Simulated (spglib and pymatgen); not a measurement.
Ba4Tl13Hg3 in Cm

```cif
data_Ba8Hg6Tl26
_chemical_formula_sum 'Ba8 Tl26 Hg6'
_space_group_name_H-M_alt 'Cm'
_space_group_IT_number 8
_space_group_name_Hall 'C -2y'
_cell_length_a 12.56176
_cell_length_b 5.21660
_cell_length_c 19.75889
_cell_angle_alpha 90.000
_cell_angle_beta 100.736
_cell_angle_gamma 90.000
loop_
_space_group_symop_operation_xyz
  'x, y, z'
  'x, -y, z'
  'x+1/2, y+1/2, z'
  'x+1/2, -y+1/2, z'
loop_
_atom_site_label
_atom_site_type_symbol
_atom_site_symmetry_multiplicity
_atom_site_Wyckoff_symbol
_atom_site_fract_x
_atom_site_fract_y
_atom_site_fract_z
_atom_site_occupancy
Ba1 Ba 2 a 0.31470 0.00000 0.14670 1
Ba2 Ba 2 a 0.31510 0.50000 0.64810 1
Ba3 Ba 2 a 0.18340 0.00000 0.35470 1
Ba4 Ba 2 a 0.18630 0.50000 0.85150 1
Tl1 Tl 2 a 0.47230 0.00000 0.33050 1
Tl2 Tl 2 a 0.47520 0.50000 0.82620 1
Tl3 Tl 2 a 0.02020 0.00000 0.17130 1
Tl4 Tl 2 a 0.02680 0.50000 0.67340 1
Tl5 Tl 2 a 0.38900 0.50000 0.44060 1
Tl6 Tl 2 a 0.39600 0.00000 0.93900 1
Tl7 Tl 2 a 0.11040 0.50000 0.05810 1
Tl8 Tl 2 a 0.10540 0.00000 0.56060 1
Tl9 Tl 2 a 0.12480 0.50000 0.47560 1
Tl10 Tl 2 a 0.12300 0.00000 0.97270 1
Tl11 Tl 2 a 0.37230 0.50000 0.02380 1
Tl12 Tl 2 a 0.37600 0.00000 0.52690 1
Tl13 Tl 2 a 0.13720 0.50000 0.22080 1
Hg1 Hg 2 a 0.13620 0.00000 0.72100 1
Hg2 Hg 2 a 0.37020 0.50000 0.27980 1
Hg3 Hg 2 a 0.36560 0.00000 0.77870 1
```

Question: Decompose the zone-centre vibrations into irreducible representations and say which are IR or Raman active.

Answer: Point group m, 20 atoms in the primitive cell, 60 modes. Γ = 40A' + 20A''. Acoustic: 2A' + A''. IR active: 38A' + 19A''. Raman active: 38A' + 19A''. Silent: none. (Labels as in phonopy's character tables, standard setting.)

Question: State what symmetry allows for the dielectric, piezoelectric and elastic tensors.

Answer: 
| Property | Value |
|---|---|
| Point group | m |
| Centre of inversion | no |
| Chiral (Sohncke) group | no |
| Spontaneous polarisation | allowed, components x, z |
| Dielectric tensor | 4 independent; non-zero ε11, ε22, ε33, ε13 |
| Piezoelectric tensor | 10 independent; non-zero d11, d12, d13, d15, d24, d26, d31, d32, d33, d35 |
| Elastic tensor | 13 independent; non-zero C11, C12, C13, C15, C22, C23, C25, C33, C35, C44, C46, C55, C66 |

(Cartesian frame: b along y, a along x; Voigt indices.)

Coordinates from mp-1228188 of the Materials Project (computed, not measured). By spglib and pymatgen, symprec 0.01 Å.
